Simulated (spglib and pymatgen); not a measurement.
Data:

```
PrGe2Ir
1.0
   -2.20966     4.54565     8.17573
    2.20966    -4.54565     8.17573
    2.20966     4.54565    -8.17573
Pr Ge Ir
4 8 4
Direct
  0.26465   0.00000   0.26465
  0.73535   0.00000   0.73535
  0.29230   0.79230   0.50000
  0.70770   0.20770   0.50000
  0.92102   0.42102   0.50000
  0.07898   0.57898   0.50000
  0.42195   0.42195   0.00000
  0.57805   0.57805   0.00000
  0.04211   0.19919   0.84292
  0.95789   0.80081   0.15708
  0.35627   0.19919   0.15708
  0.64373   0.80081   0.84292
  0.10140   0.35406   0.74734
  0.89860   0.64594   0.25266
  0.60672   0.35406   0.25266
  0.39328   0.64594   0.74734
```

Q: What is the symmetry of this crystal? Give space group, standard cell and sites.

A: Orthorhombic, point group mmm, Pearson symbol oI32; the primitive cell holds 16 atoms. Sites, in one of the equivalent choices of origin:

Space group Immm (No. 71); a = 4.419 Å, b = 9.091 Å, c = 16.351 Å, α = 90.00°, β = 90.00°, γ = 90.00°

```
atom  site  symmetry       x       y       z
----  ----  --------  ------  ------  ------
Pr      4g       m2m  0.0000  0.2647  0.0000
Pr      4j       mm2  0.0000  0.5000  0.2077
Ge      4j       mm2  0.5000  0.0000  0.0790
Ge      4i       mm2  0.0000  0.0000  0.4220
Ge      8l       m..  0.0000  0.1571  0.1992
Ir      8l       m..  0.0000  0.2527  0.3541
```

The structure is the DFT-relaxed one (GGA, GGA+U or r2SCAN) of Materials Project entry mp-1188330. Analysis: spglib and pymatgen, 0.01 Å.
